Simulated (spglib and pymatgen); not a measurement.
# Ba2TaBiO6 structure problem

```yaml
crystal:
  lattice:
    - [3.07563, 1.77571, 4.95622]
    - [-3.07563, 1.77571, 4.95622]
    - [0.00000, -3.55143, 4.95622]
  atoms:
    - { symbol: Ba, position: [0.74881, 0.74881, 0.74881] }
    - { symbol: Ba, position: [0.25119, 0.25119, 0.25119] }
    - { symbol: Ta, position: [0.50000, 0.50000, 0.50000] }
    - { symbol: Bi, position: [0.00000, 0.00000, 0.00000] }
    - { symbol: O, position: [0.72551, 0.21886, 0.32203] }
    - { symbol: O, position: [0.27449, 0.78114, 0.67797] }
    - { symbol: O, position: [0.32203, 0.72551, 0.21886] }
    - { symbol: O, position: [0.67797, 0.27449, 0.78114] }
    - { symbol: O, position: [0.21886, 0.32203, 0.72551] }
    - { symbol: O, position: [0.78114, 0.67797, 0.27449] }
```

**Question.** Give it as an XYZ file.

**Answer.** 
```xyz
10
Lattice="3.0756 1.7757 4.9562 -3.0756 1.7757 4.9562 0.0000 -3.5514 4.9562" Properties=species:S:1:pos:R:3 pbc="T T T"
Ba     0.0000     0.0000    11.1338
Ba     0.0000     0.0000     3.7348
Ta     0.0000     0.0000     7.4343
Bi     3.0756     1.7757     4.9562
O      1.5583     0.5333     6.2765
O     -1.5583    -0.5333     8.5921
O     -1.2410     1.0829     6.2765
O      1.2410    -1.0829     8.5921
O     -0.3173    -1.6161     6.2765
O      0.3173     1.6161     8.5921
```

The structure is the DFT-relaxed one (GGA, GGA+U or r2SCAN) of Materials Project entry mp-23092. Worked out with spglib and pymatgen to 0.01 Å.
